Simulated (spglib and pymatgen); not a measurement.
Simulated powder pattern, Cu Kα1, λ = 1.54056 Å (kinematic, ideal powder, no thermal factors, no anomalous dispersion; the 14 strongest lines at most, above 1 %, up to 2θ = 90°):

```json
[
 {"2θ (°)": "25.86", "I/Imax (%)": "13"},
 {"2θ (°)": "32.29", "I/Imax (%)": "24"},
 {"2θ (°)": "34.88", "I/Imax (%)": "32"},
 {"2θ (°)": "39.22", "I/Imax (%)": "18"},
 {"2θ (°)": "41.82", "I/Imax (%)": "100"},
 {"2θ (°)": "46.31", "I/Imax (%)": "45"},
 {"2θ (°)": "53.17", "I/Imax (%)": "6.7"},
 {"2θ (°)": "53.80", "I/Imax (%)": "7.6"},
 {"2θ (°)": "62.26", "I/Imax (%)": "19"},
 {"2θ (°)": "67.58", "I/Imax (%)": "15"},
 {"2θ (°)": "73.13", "I/Imax (%)": "10"},
 {"2θ (°)": "77.32", "I/Imax (%)": "17"},
 {"2θ (°)": "81.02", "I/Imax (%)": "9.4"},
 {"2θ (°)": "82.72", "I/Imax (%)": "29"}
]
```

Problem. Which structure gives this pattern?
A. PrGa3Pt, I-4m2 (No. 119), a = b = 4.2208 Å, c = 10.7424 Å, α = β = γ = 90.00°
B. GdPPt, P-6m2 (No. 187), a = b = 4.1232 Å, c = 3.9608 Å, α = β = 90.00°, γ = 120.00°
C. NdGa3Pt, I-4m2 (No. 119), a = b = 4.1859 Å, c = 10.7769 Å, α = β = γ = 90.00°
D. GaPPt5, P4/mmm (No. 123), a = b = 3.9176 Å, c = 6.8846 Å, α = β = γ = 90.00°

Solution. D, GaPPt5, P4/mmm (No. 123), a = b = 3.9176 Å, c = 6.8846 Å, α = β = γ = 90.00°

Other candidates: GdPPt, DFT-relaxed, Materials Project mp-16340; PrGa3Pt, DFT-relaxed, Materials Project mp-1219973; NdGa3Pt, DFT-relaxed, Materials Project mp-1220160.

Structure: Materials Project mp-1025270, relaxed with DFT. Analysis: spglib and pymatgen, 0.01 Å.
